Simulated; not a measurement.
Space group Cmcm (No. 63); a = 3.5224 Å, b = 9.4003 Å, c = 3.6073 Å, α = β = γ = 90.00°

```
atom  site  symmetry       x       y       z
----  ----  --------  ------  ------  ------
Si      4c       m2m  0.0000  0.5834  0.2500
Ti      4c       m2m  0.0000  0.1442  0.7500
```

Task: Describe the stacking of atomic layers parallel to (010) and the surface mesh of an ideal cut.

Result: Surface mesh 3.522 Å × 3.607 Å, angle 90.0°, area 12.71 Å². The stacking repeats (up to a lateral shift) every 4.700 Å. Layers (atoms within 0.1 Å grouped), per mesh:

```
layer  height (Å)  atoms  gap to next (Å)
-----  ----------  -----  ---------------
1            0.00     Ti             0.57
2            0.57     Si             1.57
3            2.14     Si             0.57
4            2.71     Ti             1.99
```

Cell and atoms are relaxed ones (PBE, not spin-polarised, no dispersion term). These elements were put into this structure type; it need not be a real phase. Worked out with spglib and pymatgen to 0.01 Å.
